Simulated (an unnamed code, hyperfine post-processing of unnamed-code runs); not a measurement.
# A contact shift by hand: 7Li in LiFeF4

A spin-polarised calculation (DFT, r2SCAN, plane-wave PAW, default files (PAW set soft_2), collinear spin, scalar-relativistic; the unnamed code) with all Fe moments parallel (S = 2.5 each) puts a spin density ρ↑ − ρ↓ of 0.01043 e/Å³, counted along the moments, at one Li nucleus (4 Fe through links of 93° (4) and 107° (4)). Take g = 2, spin-only moments and Θ = 0 K (a pure Curie law); γ/2π of 7Li is 16.5483 MHz/T.

**Task.** Find the contact field, the hyperfine constant and the contact shift at 320 K and 360 K, supposing that the crystal is a paramagnet with these local moments at both.

1. A spin density ρ_s carries a moment density μB ρ_s, and the contact field is B_c = (2μ₀/3) μB ρ_s. For 1 e/Å³ that is 7.769 T, so B_c = 0.08103 T.

2. With H = A S·I summed over the ions, A = γB_c/(2πS) = 16.5483 × 0.08103 / 2.5 = 0.536 MHz.

3. In a field B0 the paramagnet reaches only a fraction of saturation, M/M_sat = g μB (S + 1) B0 / [3 k_B (T − Θ)]. At 320 K this is 4.8979e-03 per tesla, or 3.45 % at 7.05 T.

4. The shift is that fraction of B_c over B0, so B0 drops out: δ = 0.08103 × 4.8979e-03 × 10⁶ = 397 ppm at 320 K.

5. At 360 K it scales by (320 − Θ)/(360 − Θ) = 0.889, to 353 ppm.

6. The sign says that the spin at the nucleus is parallel to the Fe moments, as where half-filled orbitals delocalise onto the site. Over this level and the 2 others of the session's ladder with the same moment and an open gap (any hybrids aside), the field runs from 0.0810 to 0.110 T. Spin flips in this cell gave a rough Θ of -82 K, not relied on, which would scale the first shift by 0.80. Orbital and pseudocontact parts are not included.

Wall times in the study that this comes from, which may hold more runs than are used here (unnamed code, LiFeF4, 12 atoms), all on 4 threads of Arm Neoverse V1, shared host:

| run | level | k-mesh | cutoff | runs | wall time |
| --- | --- | --- | --- | --- | --- |
| relaxation of atoms and fields at the nuclei | r2SCAN, spin-polarised | 3×4×4 | 500 eV | 1 | 79 s |
| SCF and fields at the nuclei | r2SCAN, spin-polarised | 4×5×5 | 500 eV | 2 | 49 to 59 s each |
| SCF and fields at the nuclei | PBEsol+U, spin-polarised | 4×5×5 | 420 eV | 2 | 20 to 26 s each |
| SCF and fields at the nuclei (altered settings) | r2SCAN, spin-polarised | 4×5×5 | 500 eV | 1 | 60 s |
| SCF and fields at the nuclei (altered settings) | r2SCAN+D3(BJ), spin-polarised | 4×5×5 | 1060 eV | 1 | 2.8 min |

[Hosts, paths, dates, database ids (printed as entryN), source tags and the programs' standing remarks are cut or masked in the printed files.]
